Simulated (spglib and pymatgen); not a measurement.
Space group P4/mbm (No. 127); a = 7.3361 Å, b = 7.3361 Å, c = 3.7459 Å, α = 90.00°, β = 90.00°, γ = 90.00°

| atom | site | symmetry | x | y | z |
|---|---|---|---|---|---|
| Y | 4h | m.2m | 0.3247 | 0.1753 | 0.5000 |
| Mg | 2a | 4/m.. | 0.0000 | 0.0000 | 0.0000 |
| Ni | 4g | m.2m | 0.1165 | 0.3835 | 0.0000 |

**Question.** Describe the stacking of atomic layers parallel to (110) and the surface mesh of an ideal cut.

**Answer.** Surface mesh 3.746 Å × 10.375 Å, angle 90.0°, area 38.86 Å². The stacking repeats (up to a lateral shift) every 5.187 Å. Layers (atoms within 0.1 Å grouped), per mesh:

```
layer  height (Å)   atoms  gap to next (Å)
-----  ----------  ------  ---------------
1            0.00      Ni             0.61
2            0.61       Y             0.78
3            1.38     Mg2             0.78
4            2.16       Y             0.61
5            2.77      Ni             1.21
6            3.98  Ni2 Y2             1.21
```

Structure: Materials Project mp-754185, relaxed with DFT. Analysis: spglib and pymatgen, 0.01 Å.
